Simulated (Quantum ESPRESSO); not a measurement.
```xyz
6
Lattice="4.2427 0.0000 0.0000 -2.1214 3.6743 0.0000 0.0000 0.0000 7.6827" Properties=species:S:1:pos:R:3 pbc="T T T"
Sr     2.1214     1.2248     5.2140
Sr     0.0000     2.4495     2.4688
H      0.0000     0.0000     3.8414
H      2.1214     1.2248     2.7447
H      0.0000     2.4495     4.9381
I      0.0000     0.0000     0.0000
```
The cell comes from the Materials Project (a computed structure). It is Sr2H3I in P-3m1; whether this form has been observed was not checked. Stability against distortions was not tested.

A lattice sum over point charges, one formal value an element (Sr +2, H -1, I -1), with no Sternheimer factor, costs far less than a self-consistent run. Taken along the main axis of each site's self-consistent tensor, it gives:

```json
[
 {"site": "Sr (atoms 1, 2)", "V along that axis, point charges (a.u.)": "0.007"},
 {"site": "I (atom 6)", "V along that axis, point charges (a.u.)": "0.009"}
]
```

**Question.** How do the values of PBE PAW (JTH datasets; density from pw.x of a modified build of Quantum ESPRESSO, gradients reconstructed from it by a script) compare?

**Answer.** 
```csv
site,"Vzz, PAW (a.u.)",PAW over point charges
Sr,0.318,44
I,1.131,130
```
  Cores are frozen. Sr, I had no test against all-electron runs. Spin–orbit coupling is left out, a limit on I.
